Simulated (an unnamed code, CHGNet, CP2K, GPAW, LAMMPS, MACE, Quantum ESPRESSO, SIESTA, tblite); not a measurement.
# SIESTA on glassy 68GeO2-32ZnO (mol %) (91 atoms): settings against a plane-wave reference, part 2 of 2

Aim: run glassy 68GeO2-32ZnO (mol %) (91 atoms) in SIESTA and see how near its forces come to a plane-wave reference.

Program: SIESTA 5.4.2; the method stands at each step. Banners, paths, timers and routine set-up lines are dropped from the logs unmarked, and long logs keep their key lines alone; longer cuts are marked. The potentials were converted by us to PSML.

So far. Step 3 (PBE, TZP, shift 0.01 Ry, mesh 500 Ry): Against the first run (40 %), the force difference from the reference is 31 %, with 1750 basis functions against 1364: the larger basis brings the forces nearer. Step 3 (PBE, TZP, shift 0.01 Ry, mesh 500 Ry): The run ends at a pressure of 8.68 GPa, with forces up to 3.4 eV/Å.

## 4. PBE, DZP, shift 0.01 Ry, mesh 150 Ry

Method: Kohn-Sham DFT, PBE, PseudoDojo 0.4.1 norm-conserving pseudopotentials (converted to PSML), numerical atomic orbitals (DZP), diagonalisation.

Contents of input.fdf:

```
SystemLabel cell
NumberOfAtoms 91
NumberOfSpecies 3
%block ChemicalSpeciesLabel
  1 32 Ge
  2 30 Zn
  3 8 O
%endblock ChemicalSpeciesLabel
LatticeConstant 1.0 Ang
%block LatticeVectors
  10.97741 0.00000 0.00000
  0.00000 10.97741 0.00000
  0.00000 0.00000 10.97741
%endblock LatticeVectors
PAO.BasisSize DZP
PAO.EnergyShift 0.01 Ry
XC.Functional GGA
XC.Authors PBE
MeshCutoff 150 Ry
%block kgrid_Monkhorst_Pack
  1 0 0 0.0
  0 1 0 0.0
  0 0 1 0.0
%endblock kgrid_Monkhorst_Pack
SolutionMethod diagon
OccupationFunction FD
ElectronicTemperature 580 K
SCF.Mixer.Method Pulay
SCF.Mixer.Weight 0.15
SCF.Mixer.History 8
SCF.Mix Hamiltonian
MaxSCFIterations 300
SCF.DM.Tolerance 1e-04
SCF.H.Tolerance 1.0e-3 eV
WriteForces T
Write.HirshfeldPop T
Write.VoronoiPop T
Write.DM F
Write.H F
XML.Write F
AtomicCoordinatesFormat Fractional
%block AtomicCoordinatesAndAtomicSpecies
[... 91 atom lines left out: the same atoms as in the first run ...]
%endblock AtomicCoordinatesAndAtomicSpecies
```

Run with:

```
$ OMP_NUM_THREADS=1 mpirun -np 2 siesta < input.fdf > output.txt
```

Log:

```text
Version         : 5.4.2
reinit: System Name:
reinit: System Label: cell
initatom: Reading input for the pseudopotentials and atomic orbitals ----------
Species number:   1 Atomic number:   32 Label: Ge
Species number:   2 Atomic number:   30 Label: Zn
Species number:   3 Atomic number:    8 Label: O
Ground state valence configuration (from tables):   4s02  4p02  4d00  4f00
Ground state valence configuration (from tables):   4s02  4p00  3d10  4f00
Ground state valence configuration (from tables):   2s02  2p04  3d00  4f00
---- Processing specs for species: Ge
GGA--PBE XC_GGA_X_PBE--XC_GGA_C_PBE pb
Semicore shell(s) with 10 electrons included in the valence for Ge
---- Processing specs for species: Zn
GGA--PBE XC_GGA_X_PBE--XC_GGA_C_PBE pb
[... lines left out ...]
Total number of electrons:   884.000000
[... lines left out ...]
stepf: Fermi-Dirac step function
        iscf     Eharris(eV)        E_KS(eV)     FreeEng(eV)     dDmax    Ef(eV) dHmax(eV)
[... lines left out ...]
SCF Convergence by DM+H criterion
[... lines left out ...]
SCF cycle converged after 15 iterations
[... lines left out ...]
   Max    3.567268
[... lines left out ...]
   Max    3.567268    constrained
Stress tensor Voigt[x,y,z,yz,xz,xy] (kbar):     -106.59     -101.27     -118.01       -3.83       -6.26       -4.88
[... lines left out ...]
siesta: Etot    =   -144032.791626
siesta: FreeEng =   -144032.791709
siesta: Final energy (eV):
siesta:  Band Struct. =  -22520.649421
siesta:       Kinetic =   87581.326155
siesta:       Hartree =   61956.155978
siesta:         Exch. =  -25473.161859
siesta:         Corr. =   -1474.539349
siesta:   Exch.-corr. =  -26947.701208
siesta:  Ion-electron = -209973.187004
siesta:       Ion-ion =  -56649.385548
siesta:         Total = -144032.791626
siesta:         Fermi =      -4.699797
siesta: Stress tensor (static) (eV/Ang**3):
siesta:    -0.066529   -0.003047   -0.003906
siesta:    -0.003047   -0.063205   -0.002391
siesta:    -0.003906   -0.002391   -0.073656
siesta: Cell volume =       1322.816659 Ang**3
siesta: Pressure (static):
siesta:                Solid            Molecule  Units
siesta:           0.00073840          0.00068561  Ry/Bohr**3
siesta:           0.06779680          0.06294943  eV/Ang**3
siesta:         108.62245093        100.85610386  kBar
    Orbital volume contribution        =          32.940908 eV
    (Free)E + p_basis*V_orbitals       =     -143999.850801 eV
    (Free)Eharris+ p_basis*V_orbitals  =     -143999.850801 eV
Hirshfeld Atomic Populations:
Atom #   charge [q] valence [e]  Species
     1     0.576748   13.423252  Ge
     2     0.453407   13.546593  Ge
     3     0.450686   13.549314  Ge
[...]
24     0.761333   19.238667  Zn
    25     0.692073   19.307927  Zn
    26     0.797424   19.202576  Zn
[...]
35    -0.271846    6.271846  O
    36    -0.312256    6.312256  O
    37    -0.285777    6.285777  O
[...]
--------------------
 Total    -0.000033
Voronoi Atomic Populations:
Atom #   charge [q] valence [e]  Species
[...]
22     0.639145   13.360855  Ge
    23     0.683809   13.316191  Ge
[...]
33     0.956928   19.043072  Zn
    34     0.941806   19.058194  Zn
[...]
90    -0.614334    6.614334  O
    91    -0.388391    6.388391  O
--------------------
 Total    -0.000033
```

Numbers from this run, and their distance from the reference:

```yaml
r_m_s_force_component: 1.216 eV/Å
r_m_s_difference_of_force_components: 360.9 meV/Å
longest_difference_of_force_vectors: 1129 meV/Å
force_difference_over_r_m_s_force: 39.86 %
slope_of_forces_against_the_reference_s: 1.323
correlation_of_force_components: 0.9848
spacing_of_highest_filled_and_lowest_empty_level: 1.022 eV
gap_difference: -0.2402 eV
pressure: 10.86 GPa
pressure_difference: 4.356 GPa
energy_less_the_same_level_run_s: -6.1 meV/atom
r_m_s_force_difference_from_the_same_level_run: 21.14 meV/Å
```

This is a coarse setting, run to see what it loses.

Against the first run (40 %), the force difference from the reference is 40 %: the change moves forces by 21 meV/Å r.m.s., so most of the difference comes from elsewhere.

## 5. PBEsol, DZP, shift 0.01 Ry, mesh 500 Ry

Method: Kohn-Sham DFT, PBEsol, PseudoDojo 0.4.1 norm-conserving pseudopotentials (converted to PSML), numerical atomic orbitals (DZP), diagonalisation.

The pseudopotential files are exchanged too: the .psml files are now those for PBEsol.

input.fdf, as its differences from that of step 4:

```diff
@@ -17,4 +17,4 @@
 XC.Functional GGA
-XC.Authors PBE
-MeshCutoff 150 Ry
+XC.Authors PBEsol
+MeshCutoff 500 Ry
 %block kgrid_Monkhorst_Pack
```

Log:

```text
Version         : 5.4.2
reinit: System Name:
reinit: System Label: cell
initatom: Reading input for the pseudopotentials and atomic orbitals ----------
Species number:   1 Atomic number:   32 Label: Ge
Species number:   2 Atomic number:   30 Label: Zn
Species number:   3 Atomic number:    8 Label: O
Ground state valence configuration (from tables):   4s02  4p02  4d00  4f00
Ground state valence configuration (from tables):   4s02  4p00  3d10  4f00
Ground state valence configuration (from tables):   2s02  2p04  3d00  4f00
---- Processing specs for species: Ge
GGA--PBEsol XC_GGA_X_PBE_SOL--XC_GGA_C_PBE_SOL ps
Semicore shell(s) with 10 electrons included in the valence for Ge
---- Processing specs for species: Zn
GGA--PBEsol XC_GGA_X_PBE_SOL--XC_GGA_C_PBE_SOL ps
[... lines left out ...]
Total number of electrons:   884.000000
[... lines left out ...]
stepf: Fermi-Dirac step function
        iscf     Eharris(eV)        E_KS(eV)     FreeEng(eV)     dDmax    Ef(eV) dHmax(eV)
[... lines left out ...]
SCF Convergence by DM+H criterion
[... lines left out ...]
SCF cycle converged after 15 iterations
[... lines left out ...]
   Max    3.574074
[... lines left out ...]
   Max    3.574074    constrained
Stress tensor Voigt[x,y,z,yz,xz,xy] (kbar):      -62.71      -57.26      -74.05       -2.70       -6.49       -5.57
[... lines left out ...]
siesta: Etot    =   -143841.253594
siesta: FreeEng =   -143841.253705
siesta: Final energy (eV):
siesta:  Band Struct. =  -22578.126495
siesta:       Kinetic =   87420.869937
siesta:       Hartree =   61853.377527
siesta:         Exch. =  -25021.449560
siesta:         Corr. =   -1609.482888
siesta:   Exch.-corr. =  -26630.932448
siesta:  Ion-electron = -209824.450643
siesta:       Ion-ion =  -56660.117967
siesta:         Total = -143841.253594
siesta:         Fermi =      -4.822198
siesta: Stress tensor (static) (eV/Ang**3):
siesta:    -0.039142   -0.003475   -0.004050
siesta:    -0.003475   -0.035737   -0.001686
siesta:    -0.004050   -0.001686   -0.046218
siesta: Cell volume =       1322.816659 Ang**3
siesta: Pressure (static):
siesta:                Solid            Molecule  Units
siesta:           0.00043964          0.00039388  Ry/Bohr**3
siesta:           0.04036584          0.03616397  eV/Ang**3
siesta:          64.67320232         57.94107158  kBar
    Orbital volume contribution        =          32.605387 eV
    (Free)E + p_basis*V_orbitals       =     -143808.648317 eV
    (Free)Eharris+ p_basis*V_orbitals  =     -143808.648318 eV
Hirshfeld Atomic Populations:
Atom #   charge [q] valence [e]  Species
     1     0.559734   13.440266  Ge
     2     0.436245   13.563755  Ge
     3     0.433319   13.566681  Ge
[...]
24     0.747511   19.252489  Zn
    25     0.677801   19.322199  Zn
    26     0.783148   19.216852  Zn
[...]
35    -0.262448    6.262448  O
    36    -0.303104    6.303104  O
    37    -0.276767    6.276767  O
[...]
--------------------
 Total    -0.000029
Voronoi Atomic Populations:
Atom #   charge [q] valence [e]  Species
[...]
22     0.629399   13.370601  Ge
    23     0.673730   13.326270  Ge
[...]
33     0.945333   19.054667  Zn
    34     0.929374   19.070626  Zn
[...]
90    -0.605704    6.605704  O
    91    -0.382018    6.382018  O
--------------------
 Total    -0.000029
```

Compared with the plane-wave run:

```yaml
r_m_s_force_component: 1.17 eV/Å
r_m_s_difference_of_force_components: 312.2 meV/Å
longest_difference_of_force_vectors: 1089 meV/Å
force_difference_over_r_m_s_force: 34.48 %
slope_of_forces_against_the_reference_s: 1.276
correlation_of_force_components: 0.9871
spacing_of_highest_filled_and_lowest_empty_level: 0.9907 eV
gap_difference: -0.2716 eV
pressure: 6.467 GPa
pressure_difference: -0.0389 GPa
```

Against the first run (40 %), the force difference from the reference is 34 %; another functional landing nearer a PBE reference means that errors partly cancel.

## 6. PBE, DZ, shift 0.01 Ry, mesh 500 Ry

Method: Kohn-Sham DFT, PBE, PseudoDojo 0.4.1 norm-conserving pseudopotentials (converted to PSML), numerical atomic orbitals (DZ), diagonalisation.

The pseudopotential files are exchanged too: the .psml files are now those for PBE.

input.fdf, as its differences from that of step 5:

```diff
@@ -14,6 +14,6 @@
 %endblock LatticeVectors
-PAO.BasisSize DZP
+PAO.BasisSize DZ
 PAO.EnergyShift 0.01 Ry
 XC.Functional GGA
-XC.Authors PBEsol
+XC.Authors PBE
 MeshCutoff 500 Ry
```

Log:

```text
Version         : 5.4.2
reinit: System Name:
reinit: System Label: cell
initatom: Reading input for the pseudopotentials and atomic orbitals ----------
Species number:   1 Atomic number:   32 Label: Ge
Species number:   2 Atomic number:   30 Label: Zn
Species number:   3 Atomic number:    8 Label: O
Ground state valence configuration (from tables):   4s02  4p02  4d00  4f00
[... lines left out ...]
SCF Convergence by DM+H criterion
[... lines left out ...]
SCF cycle converged after 15 iterations
[... lines left out ...]
   Max    4.486812
[... lines left out ...]
   Max    4.486812    constrained
Stress tensor Voigt[x,y,z,yz,xz,xy] (kbar):      -84.33      -77.91      -94.31       -3.84       -6.07       -6.13
[... lines left out ...]
siesta: FreeEng =   -143986.573842
[... lines left out ...]
siesta:         Fermi =      -4.349499
[... lines left out ...]
siesta:          85.51743162         77.85365984  kBar
[... lines left out ...]
    (Free)Eharris+ p_basis*V_orbitals  =     -143964.683019 eV
Hirshfeld Atomic Populations:
Atom #   charge [q] valence [e]  Species
     1     0.602130   13.397870  Ge
     2     0.471435   13.528565  Ge
     3     0.464436   13.535564  Ge
[...]
24     0.867957   19.132043  Zn
    25     0.792141   19.207859  Zn
    26     0.884766   19.115234  Zn
[...]
35    -0.287821    6.287821  O
    36    -0.330844    6.330844  O
    37    -0.300083    6.300083  O
[...]
--------------------
 Total    -0.000055
Voronoi Atomic Populations:
Atom #   charge [q] valence [e]  Species
[...]
22     0.623528   13.376472  Ge
    23     0.671915   13.328085  Ge
[...]
33     1.039791   18.960209  Zn
    34     1.033233   18.966767  Zn
[...]
90    -0.636136    6.636136  O
    91    -0.390007    6.390007  O
--------------------
 Total    -0.000055
```

Compared with the plane-wave run:

```
r.m.s. force component                           : 1.309 eV/Å
r.m.s. difference of force components            : 533.9 meV/Å
longest difference of force vectors              : 2090 meV/Å
force difference over r.m.s. force               : 58.97 %
slope of forces against the reference's          : 1.372
correlation of force components                  : 0.9485
gap (highest filled to lowest empty level) : 0.6543 eV
gap difference                                   : -0.608 eV
pressure                                         : 8.552 GPa
pressure difference                              : 2.046 GPa
```

This is a coarse setting, run to see what it loses.

Against the first run (40 %), the force difference from the reference is 59 %, with 931 basis functions against 1364: the smaller basis costs accuracy.

## 7. Another try, on a changed input

input.fdf, as its differences from that of step 6:

```diff
@@ -14,3 +14,3 @@
 %endblock LatticeVectors
-PAO.BasisSize DZ
+PAO.BasisSize DZP
 PAO.EnergyShift 0.01 Ry
@@ -18,3 +18,3 @@
 XC.Authors PBE
-MeshCutoff 500 Ry
+MeshCutoff 20 Ry
 %block kgrid_Monkhorst_Pack
@@ -31,3 +31,3 @@
 SCF.Mix Hamiltonian
-MaxSCFIterations 300
+MaxSCFIterations 60
 SCF.DM.Tolerance 1e-04
```

Log:

```text
Version         : 5.4.2
reinit: System Name:
reinit: System Label: cell
initatom: Reading input for the pseudopotentials and atomic orbitals ----------
Species number:   1 Atomic number:   32 Label: Ge
Species number:   2 Atomic number:   30 Label: Zn
Species number:   3 Atomic number:    8 Label: O
Ground state valence configuration (from tables):   4s02  4p02  4d00  4f00
Ground state valence configuration (from tables):   4s02  4p00  3d10  4f00
Ground state valence configuration (from tables):   2s02  2p04  3d00  4f00
---- Processing specs for species: Ge
[... lines left out ...]
        iscf     Eharris(eV)        E_KS(eV)     FreeEng(eV)     dDmax    Ef(eV) dHmax(eV)
[... lines left out ...]
SCF Convergence by DM+H criterion
[... lines left out ...]
SCF cycle converged after 30 iterations
[... lines left out ...]
   Max  797.729500
[... lines left out ...]
   Max  797.729500    constrained
Stress tensor Voigt[x,y,z,yz,xz,xy] (kbar):    -8288.62    -8706.73    -8222.53       -1.49       71.44      124.71
[... lines left out ...]
siesta: FreeEng =   -146655.085872
[... lines left out ...]
siesta:         Fermi =      -0.782590
[... lines left out ...]
siesta:     0.077835   -5.434313   -0.000933
siesta:     0.044589   -0.000933   -5.132097
siesta: Cell volume =       1322.816659 Ang**3
siesta: Pressure (static):
siesta:                Solid            Molecule  Units
siesta:           0.05714255          0.07549509  Ry/Bohr**3
siesta:           5.24658741          6.93163947  eV/Ang**3
siesta:        8405.95975695      11105.71079217  kBar
    Orbital volume contribution        =          32.940908 eV
    (Free)E + p_basis*V_orbitals       =     -146622.144964 eV
    (Free)Eharris+ p_basis*V_orbitals  =     -146622.144969 eV
Hirshfeld Atomic Populations:
Atom #   charge [q] valence [e]  Species
     1    -0.200867   14.200867  Ge
     2     0.011968   13.988032  Ge
     3    -0.235309   14.235309  Ge
[...]
24     0.615290   19.384710  Zn
    25     0.577474   19.422526  Zn
    26     0.940301   19.059699  Zn
[...]
35    -0.565015    6.565015  O
    36    -0.112413    6.112413  O
    37    -0.189111    6.189111  O
[...]
--------------------
 Total   -25.256132
Voronoi Atomic Populations:
Atom #   charge [q] valence [e]  Species
[...]
22     0.305678   13.694322  Ge
    23     0.304254   13.695746  Ge
[...]
33     0.998985   19.001015  Zn
    34     1.265996   18.734004  Zn
[...]
90    -0.861570    6.861570  O
    91    -0.589600    6.589600  O
--------------------
 Total   -24.632582
```

The run converged, but to an unphysical state with enormous forces. The fault in the input: a mesh cutoff far too low (mesh cutoff 20 Ry).

Against the reference:

* r.m.s. difference of force components: 168300 meV/Å
* longest difference of force vectors: 1.093e+06 meV/Å
* force difference over r.m.s. force: 18590 %
* slope of forces against the reference's: -18.17
* correlation of force components: -0.09782
* energy less the same-level run's: -28820 meV/atom
* r.m.s. force difference from the same-level run: 168300 meV/Å

## 8. Side by side

Differences are against the plane-wave reference, forces as r.m.s. over components; share is that over the reference's r.m.s. force, slope the least-squares factor from reference forces to these. Total energies of different programs have different zeros and aren't compared.

| run | Δ force, r.m.s. (meV/Å) | share (%) | slope | Δ pressure (GPa) | Δ gap (eV) | cores |
| --- | --- | --- | --- | --- | --- | --- |
| reference | - | - | - | - | - | 8 |
| SIESTA PBE, DZP, shift 0.01 Ry, mesh 500 Ry | 362 | 40.0 | 1.324 | 4.25 | -0.240 | 2 |
| SIESTA PBE, TZP, shift 0.01 Ry, mesh 500 Ry | 280 | 31.0 | 1.254 | 2.18 | -0.241 | 4 |
| SIESTA PBE, DZP, shift 0.01 Ry, mesh 150 Ry (coarse) | 361 | 39.9 | 1.323 | 4.36 | -0.240 | 2 |
| SIESTA PBEsol, DZP, shift 0.01 Ry, mesh 500 Ry | 312 | 34.5 | 1.276 | -0.0389 | -0.272 | 2 |
| SIESTA PBE, DZ, shift 0.01 Ry, mesh 500 Ry (coarse) | 534 | 59.0 | 1.372 | 2.05 | -0.608 | 2 |

Rows marked coarse were listed beforehand as settings not expected to be converged; some can still land near the reference.

Mean charges by element (e), by run and scheme:

| run | scheme | Ge | Zn | O |
| --- | --- | --- | --- | --- |
| reference | Löwdin | +1.61 | +1.49 | -0.85 |
| SIESTA PBE, DZP, shift 0.01 Ry, mesh 500 Ry | Hirshfeld | +0.48 | +0.79 | -0.35 |
| SIESTA PBE, TZP, shift 0.01 Ry, mesh 500 Ry | Hirshfeld | +0.50 | +0.79 | -0.36 |
| SIESTA PBEsol, DZP, shift 0.01 Ry, mesh 500 Ry | Hirshfeld | +0.46 | +0.78 | -0.34 |

The reference's Löwdin charges lack the electrons that the projection spills, 0.052 e an atom on average.

Within one program, basis, potentials and functional, energies share a zero. Each run against its twin at the usual cutoff or grid and solver:

| run | twin | Δ energy (meV/atom) | Δ force, r.m.s. (meV/Å) |
| --- | --- | --- | --- |
| SIESTA PBE, DZP, shift 0.01 Ry, mesh 150 Ry | DZP, shift 0.01 Ry, mesh 500 Ry | -6.10 | 21.1 |

## 9. What came out

* nearest in forces: SIESTA PBE, TZP, shift 0.01 Ry, mesh 500 Ry, 31 %

What this shows: The PBE runs in local orbitals, coarse settings apart, differ by 31 % (SIESTA PBE, TZP, shift 0.01 Ry, mesh 500 Ry) to 40 % (SIESTA PBE, DZP, shift 0.01 Ry, mesh 500 Ry); basis, grid and potentials can all enter. Rows with another functional or a dispersion term differ by 34 % (SIESTA PBEsol, DZP, shift 0.01 Ry, mesh 500 Ry), which mixes the change of model with differences of basis and potentials. Runs with settings chosen to be coarse differ by 40 % (SIESTA PBE, DZP, shift 0.01 Ry, mesh 150 Ry) to 59 % (SIESTA PBE, DZ, shift 0.01 Ry, mesh 500 Ry), their programs' other errors included. SIESTA PBE, DZP, shift 0.01 Ry, mesh 500 Ry stiffens the forces by a factor of 1.32 while following their directions (correlation 0.985); the slopes of the 5 SIESTA runs lie between 1.25 and 1.37. At the same functional, gaps differ from the reference's 1.26 eV by between -0.61 and -0.24 eV. In pressure, SIESTA PBE, DZP, shift 0.01 Ry, mesh 150 Ry misses by +4.4 GPa, at the same functional. Charges hang on scheme and program or settings: among these rows the mean for Ge runs from +0.46 to +1.61 e. The potentials hold different valence shells: 796 electrons in the reference, 884 in SIESTA; this bears on differences. The quench rate of 50 K/ps is many orders above laboratory rates, so the cell is likely richer in defects and strain than a real sample. The network of bonds at the start is that of the classical potential that made the cell, and needn't be the one that DFT or experiment would give. The reference's pressure of 6.5 GPa belongs to a cell and atoms that aren't relaxed at this level. The electronic-structure runs sample only Γ, in a cell whose shortest periodic width is 11 Å.

[Also dropped from logs without a mark: logging warnings of Python, and SIESTA's first energy breakdown and zero terms.]

[Logs are printed without paths, hosts, clocks, repeated set-up lines and the standing remarks that a program may print on its own settings, such as how far it seeks lower states.]

[Hosts, paths, dates, database ids (printed as entryN), source tags and the programs' standing remarks are cut or masked in the printed files.]

[This study's Quantum ESPRESSO runs used version 7.5.]
